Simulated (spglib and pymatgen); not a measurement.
Space group Fd-3m, origin choice 1 (No. 227); a = b = c = 11.4627 Å, α = β = γ = 90.00°

```csv
atom,site,symmetry,x,y,z
Ta,48f,2.mm,0.0000,0.0000,0.3066
Cr,16c,.-3m,0.1250,0.1250,0.1250
Cr,32e,.3m,0.3288,0.3288,0.3288
N,16d,.-3m,0.6250,0.6250,0.6250
```

Q: Do the factor-group analysis of the Γ-point phonons.

A: Point group m-3m, 28 atoms in the primitive cell, 84 modes. Γ = 2A1g + 2Eg + 3T1g + 5T2g + 4A2u + 4Eu + 9T1u + 5T2u. Acoustic: T1u. IR active: 8T1u. Raman active: 2A1g + 2Eg + 5T2g. Silent: 3T1g + 4A2u + 4Eu + 5T2u. (Labels as in phonopy's character tables, standard setting.)

Q: Which tensor components does the point group allow?

A: 
- Point group = m-3m
- Centre of inversion = yes
- Chiral (Sohncke) group = no
- Spontaneous polarisation = forbidden
- Dielectric tensor = 1 independent; non-zero ε11, ε22, ε33
- Piezoelectric tensor = all zero
- Elastic tensor = 3 independent; non-zero C11, C12, C13, C22, C23, C33, C44, C55, C66

(Cartesian frame: a along x, b in the xy plane; Voigt indices.)

Coordinates from mp-1193113 of the Materials Project (computed, not measured). By spglib and pymatgen, symprec 0.01 Å.
